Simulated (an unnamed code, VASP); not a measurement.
# Cross-check of NiTeSe (2H NiSeTe monolayer) between VASP and the unnamed code, part 2 of 2

One calculation is typed for both programs; each brings its own data sets. How far apart do they land? Of the first pair: The structure shown is the end of the unnamed-code relaxation below.

VASP 6.6.1 and the unnamed code.

So far. Step 4 (Comparison): The largest component of a force difference here is 5 meV/Å. Where the cell holds vacuum, a pressure given here is an average over it and none of the material.

### 6. VASP: single point, PBE, start cell, pair 2

Level of this step: PBE, no spin polarisation; plane waves and PAW (Ni, Se, Te) (VASP).

The same cell, functional, mesh and smearing now go to VASP, with its own data sets.

The input, INCAR:

```
SYSTEM = NiTeSe
PREC = Accurate
ENCUT = 520
EDIFF = 1E-06
NELM = 120
ISMEAR = -1
SIGMA = 0.05
LREAL = .FALSE.
ALGO = Normal
GGA = PE
NBANDS = 17
LASPH = .TRUE.
LORBIT = 11
LWAVE = .FALSE.
LCHARG = .FALSE.
ISIF = 2
GGA_COMPAT = .FALSE.
```

The input, POSCAR:

```
NiTeSe
1.0
    3.2232200000      0.0000000000      0.0000000000
   -1.6116100000      2.7913900000      0.0000000000
    0.0000000000      0.0000000000     16.2700000000
Ni Se Te
1 1 1
Direct
    0.0000000000      0.0000000000      0.5054794100
    0.3333333930      0.6666667861      0.5977716656
    0.3333333930      0.6666667861      0.3967489244
```

The input, KPOINTS:

```
Automatic mesh
0
Gamma
6 6 1
0 0 0
```

The projector-augmented-wave data sets are Ni, Se and Te (PBE family, release 64).

Launch:

```console
mpirun -np 1 vasp_std
```

Numbers of over 12 decimals in the logs are rounded to 6 here.

What it wrote:

```text
[... set-up lines as in an earlier step ...]
 entering main loop
       N       E                     dE             d eps       ncg     rms          rms(c)
DAV:   1     0.142078536290E+03    0.14208E+03   -0.84014E+03   238   0.106E+03
DAV:   2     0.127735821286E+00   -0.14195E+03   -0.13632E+03   282   0.226E+02
DAV:   3    -0.126601686247E+02   -0.12788E+02   -0.12419E+02   289   0.744E+01
DAV:   4    -0.130581637004E+02   -0.39800E+00   -0.39702E+00   321   0.138E+01
[...]
DAV:  22    -0.119108270834E+02   -0.12015E-04   -0.49039E-07   214   0.540E-03    0.281E-03
DAV:  23    -0.119108299243E+02   -0.28408E-05   -0.12076E-07   207   0.267E-03    0.305E-03
DAV:  24    -0.119108303569E+02   -0.43269E-06   -0.35503E-08   201   0.118E-03
   1 F= -.11910830E+02 E0= -.11892420E+02  d E =-.368208E-01
```

Parts of OUTCAR (step 6):

```text
  Total        3.4558705      3.4558695      1.3102067      0.0000000      0.0000000      0.0000000
  in kB       37.8242239     37.8242130     14.3401062      0.0000000      0.0000000      0.0000000
  external PRESSURE =      29.9961810 kB  Pullay stress =       0.0000000 kB

 POSITION                                       TOTAL-FORCE (eV/Angst)
 -----------------------------------------------------------------------------------
      0.00000      0.00000      8.22415        -0.000000     -0.000000      0.478100
     -0.00000      1.86093      9.72574         0.000000      0.000000      0.141898
     -0.00000      1.86093      6.45510         0.000000     -0.000000     -0.619998
 -----------------------------------------------------------------------------------
    total drift:                                0.000000     -0.000197     -0.000045

  FREE ENERGIE OF THE ION-ELECTRON SYSTEM (eV)
  ---------------------------------------------------
  free  energy   TOTEN  =       -11.9108303569 eV

  energy  without entropy=      -11.8740095135  energy(sigma->0) =      -11.89241994

[... 3 further parts left out ...]
[key lines of the parts left out:]
E-fermi :   0.4289
```

### 7. Comparison

What differs besides the data sets and the points named for the pairs above, as far as they apply: the data sets hold 50 valence electrons in the unnamed code (on its PAW soft_1 files) and 22 in VASP; the cutoff is 420 eV in the unnamed code and 520 eV in VASP. Total energies have different zeros and are not compared.

Forces (eV/Å; atoms numbered as in POSCAR):

```
atom       unnamed x, y, z          VASP x, y, z
 Ni1   0.000, 0.000, 0.488   0.000, 0.000, 0.478
 Se2   0.000, 0.000, 0.111   0.000, 0.000, 0.142
 Te3  0.000, 0.000, -0.599  0.000, 0.000, -0.620
```

The forces differ by 13 meV/Å r.m.s., which is 4.8 % of the r.m.s. force of 0.265 eV/Å (both taken over all components). Where the cell holds vacuum, a pressure given here is an average over it and none of the material.

### 8. Other set-ups

Further runs change the set-up of one program: the unnamed code's method, potentials or start, or VASP's data sets, cutoff or form of LDA. The table gives that difference for each run.

```
                                              run  r.m.s. force difference (meV/Å)
                                         as above                               13
VASP with the data sets Ni_sv_GW, Se and Te_sv_GW                               14
```

### 9. The unnamed code: relaxation, PBE

This run makes the geometry at which the two programs are then compared.

The structure compared here is the end of the unnamed-code relaxation.

This is the run of step 5 again, met here at its other cell.

### 10. VASP: single point, PBE, cell relaxed in part, pair 3

The same cell, functional, mesh and smearing now go to VASP, with its own data sets.

INCAR, as its differences from that of step 6:

```diff
@@ -2,3 +2,3 @@
 PREC = Accurate
-ENCUT = 520
+ENCUT = 600
 EDIFF = 1E-06
```

The input, POSCAR:

```
NiTeSe
1.0
    3.6574033785      0.0000000000      0.0000000000
   -1.8287016892      3.1674042376      0.0000000000
    0.0000000000      0.0000000000     16.2700000000
Ni Se Te
1 1 1
Direct
    0.0000000000      0.0000000000      0.5048469583
    0.3333333333      0.6666666667      0.5811513404
    0.3333333333      0.6666666667      0.4140017013
```

KPOINTS is that of step 6.

Launch:

```console
mpirun -np 1 vasp_std
```

What it wrote:

```text
[... set-up lines as in an earlier step ...]
 entering main loop
       N       E                     dE             d eps       ncg     rms          rms(c)
DAV:   1     0.140703565637E+03    0.14070E+03   -0.87810E+03   238   0.113E+03
DAV:   2     0.283104125106E+00   -0.14042E+03   -0.13535E+03   322   0.221E+02
DAV:   3    -0.129468126094E+02   -0.13230E+02   -0.13073E+02   281   0.741E+01
DAV:   4    -0.133398367238E+02   -0.39302E+00   -0.39250E+00   339   0.142E+01
[...]
DAV:  28    -0.123179621051E+02   -0.52745E-05   -0.53503E-06   260   0.123E-02    0.843E-03
DAV:  29    -0.123179636560E+02   -0.15509E-05   -0.49568E-07   242   0.506E-03    0.126E-03
DAV:  30    -0.123179643051E+02   -0.64912E-06   -0.15002E-07   212   0.267E-03
   1 F= -.12317964E+02 E0= -.12302767E+02  d E =-.303946E-01
```

Hardware: 1 MPI rank of AMD EPYC 9R45 (Zen 5), shared host.

Parts of OUTCAR (step 10):

```text
  Total        0.0049896      0.0049896     -0.0350660      0.0000000     -0.0000000      0.0000000
  in kB        0.0424139      0.0424139     -0.2980800      0.0000000     -0.0000000      0.0000000
  external PRESSURE =      -0.0710841 kB  Pullay stress =       0.0000000 kB

 POSITION                                       TOTAL-FORCE (eV/Angst)
 -----------------------------------------------------------------------------------
      0.00000      0.00000      8.21386        -0.000000      0.000000     -0.016836
     -0.00000      2.11160      9.45533        -0.000000     -0.000000     -0.000606
     -0.00000      2.11160      6.73581         0.000000      0.000000      0.017442
 -----------------------------------------------------------------------------------
    total drift:                                0.000000     -0.000000      0.000149

  FREE ENERGIE OF THE ION-ELECTRON SYSTEM (eV)
  ---------------------------------------------------
  free  energy   TOTEN  =       -12.3179643051 eV

  energy  without entropy=      -12.2875697534  energy(sigma->0) =      -12.30276703

[... 1 part as in an earlier step ...]

[... 2 further parts left out ...]
[key lines of the parts left out:]
E-fermi :  -0.3074
```

### 11. Differences

What differs besides the data sets and the points named for the pairs above, as far as they apply: the data sets hold 50 valence electrons in the unnamed code (on its PAW soft_1 files) and 22 in VASP. Total energies have different zeros and are not compared.

Both answers:

```
      quantity  unnamed  VASP  difference
pressure (GPa)   -0.02  -0.01       -0.02
```

Where the cell holds vacuum, a pressure given here is an average over it and none of the material.

### 12. Results

```
difference in pressure (single point, PBE, cell relaxed in part, pair 1) : -0.013 GPa
r.m.s. force difference (single point, PBE, start cell, pair 2)          : 4.8 % of the r.m.s. force
difference in pressure (single point, PBE, cell relaxed in part, pair 3) : -0.015 GPa
```

What this shows: The r.m.s. force difference is 4.8 % of the r.m.s. force (single point, PBE, start cell, pair 2), beyond the 3 % picked in this series as the mark of a large difference. The data sets hold unlike numbers of valence electrons (50 in the unnamed code and 22 in VASP), so part of the differences may come from the potentials. For single point, PBE, start cell, pair 2, no further run moves any of the tabulated differences by more than a quarter of its size. 1 further pair of this series is not shown here. Such differences can come from data sets, numerical settings and the points named under the comparisons, not from the functional's error against experiment.

[Lines on the potential files, build, host, timing and source positions are cut from VASP's logs without a mark.]

[Logs are printed without paths, hosts, clocks, repeated set-up lines and the standing remarks that a program may print on its own settings, such as how far it seeks lower states.]

[Hosts, paths, dates, database ids (printed as entryN), source tags and the programs' standing remarks are cut or masked in the printed files.]

[VASP runs that did not converge can be left out without a line of their own.]
